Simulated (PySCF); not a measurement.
Gas-phase reaction: BCl3 + 2 BCl3.NH3 ⇌ 3 BH2Cl + N2 + 6 Cl

Energies from PySCF (xtb for GFN2), thermal terms from the rigid-rotor harmonic-oscillator model, ideal gas at 1 bar. † marks an energy on the PBE0/def2-TZVP geometry and frequencies; other levels use their own. MP2 freezes the core. Open shells (unrestricted): Cl (multiplicity 2); the rest are closed-shell singlets. GFN2 has no spin-polarisation term. Spin-orbit splitting is ignored; it lowers the true energy and changes the entropy of Cl. B3LYP is the form with VWN-RPA correlation. Adducts (BCl3.NH3) have no counterpoise correction, and HF, PBE, BLYP, B3LYP and PBE0 lack dispersion. BCl3.NH3, BH2Cl: computed as isolated molecules; such fragments, hydroxides, amides, oligomers or adducts are transient or little studied in the gas. MP2 isn't extrapolated to the basis-set limit.

MP2/def2-TZVPP† gives ΔH°(298 K) = 2070 kJ.

Task: What do PBE0/def2-TZVP, B3LYP/def2-TZVP†, GFN2-xTB give?

Result: PBE0/def2-TZVP: 2037 kJ; B3LYP/def2-TZVP†: 1842 kJ; GFN2-xTB: 1752 kJ. For scale, ΔH°(298 K) is 2070 kJ at this level, 2034 kJ at ωB97M-V/def2-TZVP†, and runs from 1301 to 2520 kJ over the 20 levels computed.
